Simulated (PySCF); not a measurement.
Gas-phase reaction: 2 BHCl₂ + BH ⇌ 2 BCl₂ + BH₃

Method: PySCF energies plus ideal-gas RRHO corrections (1 bar). † marks an energy on the PBE0/def2-TZVP geometry and frequencies; other levels use their own. CCSD(T) freezes the core. 6-31G* has spherical d functions here. Open shells (unrestricted): BCl₂ (multiplicity 2); the rest are closed-shell singlets. B3LYP is the form with VWN-RPA correlation. CCSD(T) isn't extrapolated to the basis-set limit; its ΔH°(298 K) is 100.4 kJ in def2-SVP and 104.1 kJ in def2-TZVPP. The harmonic model lacks anharmonicity and excited electronic states, which grow with temperature; levels with a mode under 35 cm⁻¹ are left out.

ΔH° and ΔS° at 298 K: B3LYP/6-31G* 67 kJ, 21 J/K; B3LYP/def2-TZVP† 65 kJ, 21 J/K; BLYP/def2-TZVP† 60 kJ, 21 J/K; CCSD(T)/def2-SVP† 100 kJ, 21 J/K.

Problem. With the heat capacities included, give log10 K (1 bar) at 500, 600, 1200, 2000, 2500 K from B3LYP/6-31G*, B3LYP/def2-TZVP†, BLYP/def2-TZVP†, CCSD(T)/def2-SVP†.

Solution. 
```csv
T (K),B3LYP/6-31G*,B3LYP/def2-TZVP†,BLYP/def2-TZVP†,CCSD(T)/def2-SVP†
500,-5.9,-5.7,-5.2,-9.4
600,-4.8,-4.6,-4.2,-7.7
1200,-1.9,-1.9,-1.7,-3.4
2000,-0.9,-0.8,-0.7,-1.8
2500,-0.6,-0.6,-0.5,-1.3
```
